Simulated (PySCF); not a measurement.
Gas-phase reaction: 2 BH3 + Cl2 ⇌ 2 BCl + 6 H

Method: PySCF energies plus ideal-gas RRHO corrections (1 bar). The comparison is the NASA 1993 polynomial table, which mixes measured and estimated data. After a fit of one offset per element over all species, the range-separated, M06-2X, PBE0/def2-QZVP and CCSD(T)/def2-TZVPP enthalpies, where run, lie to one side of the table for BCl (+35 kJ/mol): a fault of the table's entry, another state or a shared error of the levels is possible; this was not checked at source. † marks an energy on the PBE0/def2-TZVP geometry and frequencies; other levels use their own. MP2 freezes the core. 6-31G* has spherical d functions here. Open shells (unrestricted): H (multiplicity 2); the rest are closed-shell singlets. B3LYP is the form with VWN-RPA correlation. For this reaction the table lies outside the span of B3LYP, CCSD(T), M06-2X, MP2, PBE0, r2SCAN, ωB97M-V, ωB97X-V in their largest bases here; which side is off was not settled. MP2 isn't extrapolated to the basis-set limit. The table's entry may be an old estimate for BH3, BCl (not checked at source).

```
level               ΔH°(298 K), kJ
------------------  --------------
table                       1377.4
B3LYP/6-31G*                   ___
BLYP/def2-TZVP†             1471.2
MP2/def2-SVP†                  ___
MP2/def2-TZVPP†             1403.2
PBE/def2-TZVP†              1429.2
PBE0/def2-QZVP†             1454.8
r2SCAN/def2-TZVP†              ___
LDA/def2-TZVP†              1581.5
ωB97M-V/def2-TZVP†          1462.0
ωB97X-V/def2-TZVP†             ___
```

Task: Some entries are withheld; supply them.

Result: 
- B3LYP/6-31G*, ΔH°(298 K), kJ: 1513.1
- MP2/def2-SVP†, ΔH°(298 K), kJ: 1317.4
- r2SCAN/def2-TZVP†, ΔH°(298 K), kJ: 1468.6
- ωB97X-V/def2-TZVP†, ΔH°(298 K), kJ: 1484.5
